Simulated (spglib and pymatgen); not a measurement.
## KRb2YF6 in P2₁/c

Space group P2₁/c (No. 14); a = 6.5814 Å, b = 6.7506 Å, c = 11.4232 Å, α = γ = 90.00°, β = 124.91°

| atom | site | symmetry | x | y | z |
|---|---|---|---|---|---|
| K | 2d | -1 | 0.5000 | 0.0000 | 0.5000 |
| Rb | 4e | 1 | 0.7373 | 0.0438 | 0.2481 |
| Y | 2a | -1 | 0.0000 | 0.0000 | 0.0000 |
| F | 4e | 1 | 0.2306 | 0.2671 | 0.0538 |
| F | 4e | 1 | 0.3121 | 0.8181 | 0.0411 |
| F | 4e | 1 | 0.1353 | 0.9612 | 0.2249 |

What layers does a cut along (100) meet, and what is the surface unit cell?

Surface mesh 6.751 Å × 11.423 Å, angle 90.0°, area 77.11 Å². The stacking repeats (up to a lateral shift) every 5.397 Å. Layers (atoms within 0.1 Å grouped), per mesh:

```tsv
layer	height (Å)	atoms	formal charge	gap to next (Å)
1	0.00	K2	+2	1.01
2	1.01	F2	-2	0.27
3	1.28	Rb2	+2	0.17
4	1.45	F2	-2	0.51
5	1.97	F2	-2	0.73
6	2.70	Y2	+6	0.73
7	3.43	F2	-2	0.51
8	3.94	F2	-2	0.17
9	4.12	Rb2	+2	0.27
10	4.38	F2	-2	1.01
```

With formal charges K +1, Rb +1, Y +3, F -1: every repeat unit of whole layers carries a dipole, Tasker type III (polar); the ideal cut needs charge compensation.

Coordinates from mp-7012 of the Materials Project (computed, not measured). By spglib and pymatgen, symprec 0.01 Å.
